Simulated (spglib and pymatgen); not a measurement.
# InNi2Sn in Pmm2

Space group Pmm2 (No. 25); a = 4.3687 Å, b = 5.1786 Å, c = 9.0230 Å, α = β = γ = 90.00°

```json
[
 {"atom": "In", "site": "1d", "symmetry": "mm2", "x": "0.5000", "y": "0.5000", "z": "0.3325"},
 {"atom": "In", "site": "1c", "symmetry": "mm2", "x": "0.5000", "y": "0.0000", "z": "0.8352"},
 {"atom": "In", "site": "1c", "symmetry": "mm2", "x": "0.5000", "y": "0.0000", "z": "0.1663"},
 {"atom": "Ni", "site": "1b", "symmetry": "mm2", "x": "0.0000", "y": "0.5000", "z": "0.5013"},
 {"atom": "Ni", "site": "1a", "symmetry": "mm2", "x": "0.0000", "y": "0.0000", "z": "0.0001"},
 {"atom": "Ni", "site": "2g", "symmetry": "m..", "x": "0.0000", "y": "0.2501", "z": "0.2505"},
 {"atom": "Ni", "site": "2g", "symmetry": "m..", "x": "0.0000", "y": "0.2511", "z": "0.7488"},
 {"atom": "Sn", "site": "1d", "symmetry": "mm2", "x": "0.5000", "y": "0.5000", "z": "0.6664"},
 {"atom": "Sn", "site": "1b", "symmetry": "mm2", "x": "0.0000", "y": "0.5000", "z": "0.0016"},
 {"atom": "Sn", "site": "1a", "symmetry": "mm2", "x": "0.0000", "y": "0.0000", "z": "0.4980"}
]
```

**Question.** What layers does a cut along (001) meet, and what is the surface unit cell?

**Answer.** Surface mesh 4.369 Å × 5.179 Å, angle 90.0°, area 22.62 Å². The stacking repeats (up to a lateral shift) every 9.023 Å. Layers (atoms within 0.1 Å grouped), per mesh:

| layer | height (Å) | atoms | gap to next (Å) |
|---|---|---|---|
| 1 | 0.01 | Sn Ni | 1.50 |
| 2 | 1.52 | Sn | 0.74 |
| 3 | 2.26 | Ni2 | 0.78 |
| 4 | 3.04 | In | 1.49 |
| 5 | 4.54 | Ni Sn | 1.49 |
| 6 | 6.03 | In | 0.76 |
| 7 | 6.79 | Ni2 | 0.74 |
| 8 | 7.53 | In | 1.51 |

The structure is the DFT-relaxed one (GGA, GGA+U or r2SCAN) of Materials Project entry mp-1223749. (spglib and pymatgen; tolerance 0.01 Å.)
